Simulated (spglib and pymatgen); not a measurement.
## CdSO3: a form to analyse

CdSO3: monoclinic, a = 4.5735 Å, b = 9.0257 Å, c = 7.2833 Å, α = 90.00°, β = 91.07°, γ = 90.00°.

Task: Compute d for (-2 3 -1) and (123) and their interplanar angle.

Result: d(-2 3 -1) = 1.760 Å, d(123) = 1.924 Å, angle between normals 106.2°; both lie in the zone [11 5 -7].

Task: Give the spacings of the planes (-1 1 1) and (323) and the angle between them.

Result: d(-1 1 1) = 3.584 Å, d(323) = 1.232 Å, angle between normals 106.0°; both lie in the zone [1 6 -5].

Task: Give the spacings of the planes (3 -1 -1) and (-2 3 2) and the angle between them.

Result: d(3 -1 -1) = 1.477 Å, d(-2 3 2) = 1.638 Å, angle between normals 149.8°; both lie in the zone [1 -4 7].

Coordinates from mp-8516 of the Materials Project (computed, not measured). By spglib and pymatgen, symprec 0.01 Å.
